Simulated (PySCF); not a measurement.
FH5O2Si2.

```xyz
10

O      1.8171    -0.1417    -1.3904
Si     0.2884    -0.4700    -0.8908
F      0.2681    -1.8097     0.0279
O     -0.3031     0.7371     0.0523
Si    -1.1607     1.0764     1.4425
H      2.4561     0.1739    -0.7402
H     -0.5301    -0.7018    -2.0873
H     -2.3894     0.2363     1.5108
H     -1.5362     2.5143     1.4074
H     -0.3141     0.8109     2.6393
```

The structure is a stationary point at B3LYP-D3(BJ)/def2-SVP. The structure was generated by enumeration; whether it is a known compound was not checked. Other conformers were not sampled.

Calculation: PBE/pcSseg-1 in PySCF. Non-relativistic, no solvent.

Computed absolute GIAO shielding of each atom: isotropic value and principal components (ppm):
```tsv
atom	σ(iso)	σ11	σ22	σ33	span
O1	262.6	221.4	252.3	314.0	92.6
Si2	394.1	380.9	389.5	411.9	31.0
F3	291.5	239.8	255.9	378.8	138.9
O4	276.2	240.6	272.9	315.1	74.5
Si5	373.6	328.4	338.9	453.6	125.2
H6	28.9	21.8	23.8	41.1	19.3
H7	26.8	23.3	23.9	33.1	9.9
H8	25.9	22.7	24.5	30.6	7.9
H9	26.1	22.9	24.4	31.0	8.1
H10	26.0	22.6	24.5	30.8	8.2
```
